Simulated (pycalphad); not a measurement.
# Phase fractions of Al-0.6764Zn-16Sn (wt.%)

Computed with pycalphad from the COST 507 light-alloy database (1999), at 1 atm. The data set is of 1999 and partly superseded. Phase fractions are per mole of atoms.

| T (°C) | LIQUID | FCC_A1 | BCT_A5 |
|---|---|---|---|
| 647 | 1.000 | - | - |
| 607 | 0.322 | 0.678 | - |
| 567 | 0.080 | 0.920 | - |
| 527 | 0.062 | 0.938 | - |
| 487 | 0.054 | 0.946 | - |
| 447 | 0.050 | 0.950 | - |
| 407 | 0.047 | 0.953 | - |
| 367 | 0.046 | 0.954 | - |
| 327 | 0.044 | 0.956 | - |
| 287 | 0.044 | 0.956 | - |
| 247 | 0.043 | 0.957 | - |
| 207 | - | 0.958 | 0.042 |
| 167 | - | 0.958 | 0.042 |
| 127 | - | 0.958 | 0.042 |
| 87 | - | 0.958 | 0.042 |

FCC_A1 is fcc; BCT_A5 is bct (Sn).
